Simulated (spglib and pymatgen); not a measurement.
Total pair distribution g(r) of the ideal crystal, all pairs weighted alike, broadened by a Gaussian of σ = 0.08 Å:

(r (Å), g(r)): (2.7, 0.00); (2.8, 0.06); (2.9, 0.87); (3.0, 2.70); (3.1, 2.35); (3.2, 0.87); (3.3, 0.72); (3.4, 2.12); (3.5, 3.47); (3.6, 3.33); (3.7, 2.84); (3.8, 1.91); (3.9, 0.50); (4.0, 0.11); (4.1, 0.49); (4.2, 0.86); (4.3, 0.73); (4.4, 0.42); (4.5, 0.09); (4.6, 0.06); (4.7, 0.30); (4.8, 0.69); (4.9, 1.37); (5.0, 1.24); (5.1, 0.94); (5.2, 0.85); (5.3, 0.74); (5.4, 0.86); (5.5, 0.71); (5.6, 0.65); (5.7, 0.79); (5.8, 1.26); (5.9, 1.35); (6.0, 1.12)

**Question.** Which structure gives this pair distribution?
A) Eu(MgSb)2, P-3m1 (No. 164), a = b = 4.7073 Å, c = 7.7164 Å, α = β = 90.00°, γ = 120.00°
B) Eu(MgH3)2, P4/mmm (No. 123), a = b = 3.7276 Å, c = 7.9700 Å, α = β = γ = 90.00°
C) EuMgSi, Pnma (No. 62), a = 7.5958 Å, b = 4.5048 Å, c = 8.3716 Å, α = β = γ = 90.00°
D) EuMgPb, Pnma (No. 62), a = 8.1401 Å, b = 4.9355 Å, c = 9.0158 Å, α = β = γ = 90.00°

**Answer.** D, EuMgPb, Pnma (No. 62), a = 8.1401 Å, b = 4.9355 Å, c = 9.0158 Å, α = β = γ = 90.00°

Other candidates: EuMgSi, DFT-relaxed, Materials Project mp-1102652; Eu(MgSb)2, DFT-relaxed, Materials Project mp-582736; Eu(MgH3)2, DFT-relaxed, Materials Project mp-643738.

Structure: Materials Project mp-1103008, relaxed with DFT. By spglib and pymatgen, symprec 0.01 Å.
